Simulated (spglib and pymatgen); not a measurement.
Space group Pnma (No. 62); a = 10.4981 Å, b = 3.7458 Å, c = 11.3439 Å, α = β = γ = 90.00°

| atom | site | symmetry | x | y | z |
|---|---|---|---|---|---|
| Gd | 4c | .m. | 0.1366 | 0.2500 | 0.0566 |
| Gd | 4c | .m. | 0.1116 | 0.2500 | 0.7222 |
| Ti | 4c | .m. | 0.1771 | 0.2500 | 0.3794 |
| O | 4c | .m. | 0.2600 | 0.2500 | 0.2299 |
| O | 4c | .m. | 0.2242 | 0.2500 | 0.5409 |
| O | 4c | .m. | 0.0068 | 0.7500 | 0.1044 |
| O | 4c | .m. | 0.0117 | 0.2500 | 0.3444 |
| O | 4c | .m. | 0.2351 | 0.7500 | 0.3821 |

### Question
How many optical modes are there at Γ, of which symmetry, and which show in IR and Raman spectra?

### Answer
Point group mmm, 32 atoms in the primitive cell, 96 modes. Γ = 16Ag + 8B1g + 16B2g + 8B3g + 8Au + 16B1u + 8B2u + 16B3u. Acoustic: B1u + B2u + B3u. IR active: 15B1u + 7B2u + 15B3u. Raman active: 16Ag + 8B1g + 16B2g + 8B3g. Silent: 8Au. (Labels as in phonopy's character tables, standard setting.)

The structure is the DFT-relaxed one (GGA, GGA+U or r2SCAN) of Materials Project entry mp-557626. By spglib and pymatgen, symprec 0.01 Å.
